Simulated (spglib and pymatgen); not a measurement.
An unreduced description of a crystal follows.

```xyz
12
Lattice="6.2313 3.6828 7.1328 6.2313 0.0000 0.0000 -6.2313 3.6828 0.0000" Properties=species:S:1:pos:R:3 pbc="T T T"
Fe     6.8451     4.7795     5.4684
Fe    -2.5019     4.7795     2.7617
Fe    -0.7451     2.9381     1.9020
Fe     2.3705     6.6209     6.3281
Nb     1.6436     2.9381     3.6304
Nb     4.7592     2.9381     4.5997
Nb     4.4564     1.0966     0.0640
Nb     1.3407     1.0966     1.0333
Si    -0.2010     4.7795     3.2034
Si     6.3009     6.6209     6.7698
Si     2.9147     4.7795     5.0267
Si     3.1853     2.9381     1.4603
```

Problem. Find the space group, the conventional cell and the occupied Wyckoff positions.

Solution. Orthorhombic, point group mmm, Pearson symbol oP12; the primitive cell holds 12 atoms. Sites, in one of the equivalent choices of origin:

Space group Pnma (No. 62); a = 6.231 Å, b = 3.683 Å, c = 7.133 Å, α = β = γ = 90.00°

```tsv
atom	site	symmetry	x	y	z
Nb	4c	.m.	0.0243	0.2500	0.6821
Fe	4c	.m.	0.1410	0.2500	0.0603
Si	4c	.m.	0.2717	0.2500	0.3778
```

Structure: Materials Project mp-1209887, relaxed with DFT. By spglib and pymatgen, symprec 0.01 Å.
